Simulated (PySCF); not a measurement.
Gas-phase reaction: 2 (CH3)3SiF + Si2H6 ⇌ 4 SiH4 + 3 C2H2 (acetylene) + 2 HF

Computed with PySCF and rigid-rotor harmonic-oscillator thermochemistry at 1 bar. † marks an energy on the PBE0/def2-TZVP geometry and frequencies; other levels use their own. MP2 freezes the core. 6-31G* has spherical d functions here. All species are closed-shell singlets. MP2 isn't extrapolated to the basis-set limit; its ΔH°(298 K) is 1295.3 kJ in def2-SVP and 1333.5 kJ in def2-TZVPP. The harmonic model lacks anharmonicity and excited electronic states, which grow with temperature; levels with a mode under 35 cm⁻¹ are left out. Internal rotation in (CH3)3SiF, Si2H6 is treated as a harmonic vibration of one conformer, which makes the entropy rough.

| level | ΔE electronic, kJ | ΔH°(298 K), kJ | ΔS°(298 K), J/K | ΔG°(2500 K), kJ |
|---|---|---|---|---|
| BLYP/def2-TZVP† | 1295 | 1185 | 787 | -713 |
| HF/6-31G* | 1448 | 1334 | 791 | -577 |
| MP2/def2-SVP† | 1405 | 1295 | 787 | -603 |
| MP2/def2-TZVPP† | 1443 | 1334 | 787 | -565 |
| PBE/def2-TZVP† | 1476 | 1366 | 787 | -532 |
| PBE0/def2-TZVP | 1537 | 1427 | 787 | -471 |
| r2SCAN/def2-TZVP† | 1539 | 1430 | 787 | -469 |
| ωB97X-V/def2-TZVP† | 1521 | 1411 | 787 | -487 |
ΔH° is lowest at BLYP/def2-TZVP† and highest at r2SCAN/def2-TZVP†. No reference value is set beside these.
